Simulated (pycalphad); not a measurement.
CALPHAD calculation (pycalphad, COST 507 light-alloy database (1999)), 1 atm. These are 1990s assessments: newer ones move some temperatures and phases. Kinetics are ignored, which matters at the lower temperatures.

Q: How does the equilibrium phase assembly of Cu-18.01Al (wt.%) change on cooling from 2050 K to 530 K?

A: 
```json
[
 {"T (K)": "1286.7", "phases above": "liquid", "phases below": "GAMMA_H + liquid"},
 {"T (K)": "1232.4", "phases above": "GAMMA_H + liquid", "phases below": "bcc + GAMMA_H"},
 {"T (K)": "1171.3", "phases above": "bcc + GAMMA_H", "phases below": "GAMMA_H"},
 {"T (K)": "1140.7", "phases above": "GAMMA_H", "phases below": "GAMMA_D83 + GAMMA_H"},
 {"T (K)": "1115.6", "phases above": "GAMMA_D83 + GAMMA_H", "phases below": "GAMMA_D83"}
]
```
Changes were sought between steps of 40 K, so a narrower field can be missed.

Database names, with the compositions (at.%) that they take in these runs: GAMMA_H: Cu 66 Al 33; GAMMA_D83: Cu 65 Al 34.
